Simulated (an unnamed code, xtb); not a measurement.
Bond length: PBE against PBE0 for 8 species with F–Ge bonds (Å; each level at its own relaxed geometries; xtb for GFN2-xTB; the unnamed code for the rest; where no basis is named, def2-TZVP; DFT functionals carry a dispersion term only where D3 is named).

```
species                    quantity    PBE
-------------------  --------------  -----
GeF2(OH)2, singlet   mean F–Ge bond  1.743
GeFCl3, singlet      mean F–Ge bond  1.737
[F3Ge]+, singlet     mean F–Ge bond  1.674
GeF2Cl2, singlet     mean F–Ge bond  1.730
GeF(CH3)3, singlet   mean F–Ge bond  1.784
GeF4, singlet        mean F–Ge bond  1.717
GeF2(CH3)2, singlet  mean F–Ge bond  1.762
GeF3(CH3), singlet   mean F–Ge bond  1.739
```

### Question
Predict the sign and size of the difference between PBE and PBE0 for these rows.

### Answer
Over these rows PBE lies above PBE0 in 8 and below it in 0. Mean signed difference +0.025 Å (median +0.025), mean absolute 0.025 Å. Range: +0.025 (GeFCl3, singlet) to +0.027 (GeF2(OH)2, singlet); nearest: GeFCl3, singlet; [F3Ge]+, singlet; GeF2Cl2, singlet; GeF(CH3)3, singlet; GeF4, singlet; GeF2(CH3)2, singlet; GeF3(CH3), singlet.

| species | quantity | PBE | GFN2-xTB | PBE0 | PBE − PBE0 |
|---|---|---|---|---|---|
| GeF2(OH)2, singlet | mean F–Ge bond | 1.743 | 1.716 | 1.716 | +0.027 |
| GeFCl3, singlet | mean F–Ge bond | 1.737 | 1.777 | 1.711 | +0.025 |
| [F3Ge]+, singlet | mean F–Ge bond | 1.674 | 1.682 | 1.649 | +0.025 |
| GeF2Cl2, singlet | mean F–Ge bond | 1.730 | 1.743 | 1.705 | +0.025 |
| GeF(CH3)3, singlet | mean F–Ge bond | 1.784 | 1.785 | 1.759 | +0.025 |
| GeF4, singlet | mean F–Ge bond | 1.717 | 1.673 | 1.692 | +0.025 |
| GeF2(CH3)2, singlet | mean F–Ge bond | 1.762 | 1.760 | 1.737 | +0.025 |
| GeF3(CH3), singlet | mean F–Ge bond | 1.739 | 1.721 | 1.714 | +0.025 |

PBE0 is itself an approximate functional, so these are differences between two approximations. How the rows were picked: each rests on the lowest structure that PBE0 found for a species, here main-group singlets alone whose bonds of this kind lie within 0.06 Å of each other, and only if it has the bonds drawn (isomer and cluster sets apart). 9 such values of this class stand on points that pass the checks (modes over 15 cm⁻¹, clear bonding, no singlet with degenerate open orbitals and, where defined, T1 under 0.022 for singlets or 0.03 for open shells and <S²> within 0.1 of the pure value); species with a large T1 in CCSD(T) are not taken. For 8 of them PBE reaches like points (same bonds, angles within 12°, torsions within 30°, angle sums at three-coordinate atoms within 8°) that pass too; the other 1 are left out, so the spread may be understated. All of them are shown. Differences are taken before rounding.
